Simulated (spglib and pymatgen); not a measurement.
```
CELL_PARAMETERS angstrom
      7.75523     0.00000     0.00000
     -3.87761     6.71623     0.00000
      0.00000     0.00000     5.47947
ATOMIC_POSITIONS crystal
  Nb 0.33333 0.66667 0.50000
  Nb 0.66667 0.33333 0.50000
  Nb 0.66667 0.33333 0.00000
  Nb 0.33333 0.66667 0.00000
  Nb 0.73702 0.00000 0.25000
  Nb 0.26298 0.00000 0.75000
  Nb 0.73702 0.73702 0.75000
  Nb 0.26298 0.26298 0.25000
  Nb 0.00000 0.73702 0.25000
  Nb 0.00000 0.26298 0.75000
  Si 0.40042 0.00000 0.25000
  Si 0.59958 0.00000 0.75000
  Si 0.40042 0.40042 0.75000
  Si 0.59958 0.59958 0.25000
  Si 0.00000 0.40042 0.25000
  Si 0.00000 0.59958 0.75000
  P  0.00000 0.00000 0.50000
  P  0.00000 0.00000 0.00000
```

Q: Write the same structure as an XYZ file.

A: 
```xyz
18
Lattice="7.7552 0.0000 0.0000 -3.8776 6.7162 0.0000 0.0000 0.0000 5.4795" Properties=species:S:1:pos:R:3 pbc="T T T"
Nb     0.0000     4.4775     2.7397
Nb     3.8776     2.2387     2.7397
Nb     3.8776     2.2387     0.0000
Nb     0.0000     4.4775     0.0000
Nb     5.7158     0.0000     1.3699
Nb     2.0395     0.0000     4.1096
Nb     2.8579     4.9500     4.1096
Nb     1.0197     1.7662     1.3699
Nb    -2.8579     4.9500     1.3699
Nb    -1.0197     1.7662     4.1096
Si     3.1053     0.0000     1.3699
Si     4.6499     0.0000     4.1096
Si     1.5527     2.6893     4.1096
Si     2.3249     4.0269     1.3699
Si    -1.5527     2.6893     1.3699
Si    -2.3249     4.0269     4.1096
P      0.0000     0.0000     2.7397
P      0.0000     0.0000     0.0000
```

Structure: Materials Project mp-1190041, relaxed with DFT. Analysis: spglib and pymatgen, 0.01 Å.
